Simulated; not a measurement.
Related cells compared by their density of states at the Fermi level.

Cell A: a sheet of composition Y2C laid out as a (0001) plane of Y (hcp, P6₃/mmc), 3 atoms, hexagonal cell of 3.65 Å (11.6 Å²), symmetry P-3m1, 2.6 Å thick under 16 Å of vacuum, in-plane vectors held at the crystal's; planes from bottom to top: Y | C | Y; added, foreign or displaced atoms, within the planes: C bound to 6 Y at 2.48 Å; a model cell; spin state with PBE: run without spin, k-point mesh 15×15×1.
```yaml
crystal:
  lattice:
    - [3.65254, 0.00000, 0.00000]
    - [-1.82627, 3.16319, 0.00000]
    - [0.00000, 0.00000, 18.88510]
  atoms:
    - { symbol: Y, position: [0.33333, 0.66667, 0.56956] }
    - { symbol: C, position: [0.00000, 0.00000, 0.50000] }
    - { symbol: Y, position: [0.66667, 0.33333, 0.43044] }
```

Cell B: a sheet of composition Y2C on the in-plane vectors of Y (hcp, P6₃/mmc) (0001), but not a cut of that crystal, 3 atoms, hexagonal cell of 3.65 Å (11.6 Å²), symmetry P-6m2, 2.9 Å thick under 16 Å of vacuum, so it may be strained; planes from bottom to top: Y | C | Y; foreign atoms: C bound to 6 Y at 2.56 Å; a model cell; spin state with PBE: run without spin, k-point mesh 15×15×1.
```yaml
crystal:
  lattice:
    - [3.65254, 0.00000, 0.00000]
    - [-1.82627, 3.16319, 0.00000]
    - [0.00000, 0.00000, 18.88510]
  atoms:
    - { symbol: Y, position: [0.33333, 0.66667, 0.57678] }
    - { symbol: C, position: [0.00000, 0.00000, 0.50000] }
    - { symbol: Y, position: [0.33333, 0.66667, 0.42322] }
```

All numbers come from an electronic-structure code, plane waves with PAW, its PAW set soft_1, cutoff 420 eV. The structures are at rest with PBE, within the held lattices. Neutral cells; Fermi-Dirac smearing of at most 0.10 eV in the solids, energies taken to zero width. Values are for these cell sizes. The runs are scalar-relativistic, without spin-orbit coupling. A dispersion term ran beside these levels; it doesn't touch the electrons. Both spins, broadened by a Gaussian of 0.2 eV on the run's mesh.

Question: What does PBE give for the density of states at the Fermi level of each cell (states/eV per atom)?

Answer: 
```
cell  PBE
----  ---
A     1.3
B     1.9
```

With PBE the value of B exceeds that of A by 0.6 states/eV per atom.
